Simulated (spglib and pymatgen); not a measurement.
```cif
data_P2Sn2
_chemical_formula_sum 'Sn2 P2'
_space_group_name_H-M_alt 'P-3m1'
_space_group_IT_number 164
_space_group_name_Hall '-P 3 2"'
_cell_length_a 4.13247
_cell_length_b 4.13247
_cell_length_c 6.87647
_cell_angle_alpha 90.000
_cell_angle_beta 90.000
_cell_angle_gamma 120.000
loop_
_atom_site_label
_atom_site_type_symbol
_atom_site_symmetry_multiplicity
_atom_site_Wyckoff_symbol
_atom_site_fract_x
_atom_site_fract_y
_atom_site_fract_z
_atom_site_occupancy
Sn1 Sn 2 d 0.66667 0.33333 0.33282 1
P1 P 2 c 0.00000 0.00000 0.15803 1
```

Problem. What layers does a cut along (012) meet, and what is the surface unit cell?

Solution. Surface mesh 4.132 Å × 9.926 Å, angle 90.0°, area 41.02 Å². The stacking repeats (up to a lateral shift) every 2.479 Å. Layers (atoms within 0.1 Å grouped), per mesh:

| layer | height (Å) | atoms | gap to next (Å) |
|---|---|---|---|
| 1 | 0.00 | P | 0.78 |
| 2 | 0.78 | Sn2 | 0.78 |
| 3 | 1.57 | P | 0.91 |

Structure: Materials Project mp-1218948, relaxed with DFT. (spglib and pymatgen; tolerance 0.01 Å.)
